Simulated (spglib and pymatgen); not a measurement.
Data:

```cif
data_O4Si2
_chemical_formula_sum 'Si2 O4'
_space_group_name_H-M_alt 'P 1'
_space_group_IT_number 1
_cell_length_a 5.06338
_cell_length_b 5.06338
_cell_length_c 5.06338
_cell_angle_alpha 121.417
_cell_angle_beta 121.417
_cell_angle_gamma 87.563
loop_
_space_group_symop_operation_xyz
  'x, y, z'
loop_
_atom_site_label
_atom_site_type_symbol
_atom_site_fract_x
_atom_site_fract_y
_atom_site_fract_z
_atom_site_occupancy
Si1 Si 0.00000 0.00000 0.00000 1
Si2 Si 0.75000 0.25000 0.50000 1
O1 O 0.37500 0.22179 0.34679 1
O2 O 0.77821 0.12500 0.15321 1
O3 O 0.87500 0.02821 0.65321 1
O4 O 0.97179 0.62500 0.84679 1
```

Problem. Determine the space group and list the independent atoms.

Solution. Tetragonal, point group -42m, Pearson symbol tI12; the primitive cell holds 6 atoms. Sites, in one of the equivalent choices of origin:

Space group I-42d (No. 122); a = 4.9546 Å, b = 4.9546 Å, c = 7.3113 Å, α = 90.00°, β = 90.00°, γ = 90.00°

```
atom  site  symmetry       x       y       z
----  ----  --------  ------  ------  ------
Si      4a      -4..  0.0000  0.0000  0.0000
O       8d       .2.  0.0968  0.2500  0.1250
```

The structure is the DFT-relaxed one (GGA, GGA+U or r2SCAN) of Materials Project entry mp-546794. Worked out with spglib and pymatgen to 0.01 Å.
